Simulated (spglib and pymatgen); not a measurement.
Space group P-3m1 (No. 164); a = b = 4.034 Å, c = 6.764 Å, α = β = 90.00°, γ = 120.00°

```tsv
atom	site	symmetry	x	y	z
Yb	1a	-3m.	0.0000	0.0000	0.0000
Zn	2d	3m.	0.3333	0.6667	0.3636
P	2d	3m.	0.6667	0.3333	0.2590
```

All Yb atoms are moved by 0.15 Å along [100], the rest is kept.

Problem. What space group results, and how do the sites split?

Solution. Monoclinic, point group 2 (order 2, from 12), Pearson symbol mS10. Sites in one of the equivalent settings:

Space group C2 (No. 5); a = 6.986 Å, b = 4.034 Å, c = 6.764 Å, α = β = γ = 90.00°

```tsv
atom	site	symmetry	x	y	z
Yb	2a	2	0.0000	0.9628	0.0000
Zn	4c	1	0.3333	0.0000	0.3636
P	4c	1	0.1667	0.5000	0.2590
```

Coordinates from mp-9582 of the Materials Project (computed, not measured). Worked out with spglib and pymatgen to 0.01 Å.
